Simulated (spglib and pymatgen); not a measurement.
```cif
data_Sc2Zn6
_chemical_formula_sum 'Sc2 Zn6'
_space_group_name_H-M_alt 'P63/mmc'
_space_group_IT_number 194
_space_group_name_Hall '-P 6c 2c'
_cell_length_a 5.86550
_cell_length_b 5.86550
_cell_length_c 4.33311
_cell_angle_alpha 90.000
_cell_angle_beta 90.000
_cell_angle_gamma 120.000
loop_
_atom_site_label
_atom_site_type_symbol
_atom_site_symmetry_multiplicity
_atom_site_Wyckoff_symbol
_atom_site_fract_x
_atom_site_fract_y
_atom_site_fract_z
_atom_site_occupancy
Sc1 Sc 2 d 0.66667 0.33333 0.25000 1
Zn1 Zn 6 h 0.15734 0.31467 0.25000 1
```

Describe the stacking of atomic layers parallel to (110) and the surface mesh of an ideal cut.

Surface mesh 4.333 Å × 10.159 Å, angle 90.0°, area 44.02 Å². The stacking repeats (up to a lateral shift) every 2.933 Å. Layers (atoms within 0.1 Å grouped), per mesh:

```
layer  height (Å)    atoms  gap to next (Å)
-----  ----------  -------  ---------------
1            0.00      Zn2             0.16
2            0.16      Zn2             1.38
3            1.55  Zn2 Sc2             1.38
```

The structure is the DFT-relaxed one (GGA, GGA+U or r2SCAN) of Materials Project entry mp-862260. (spglib and pymatgen; tolerance 0.01 Å.)
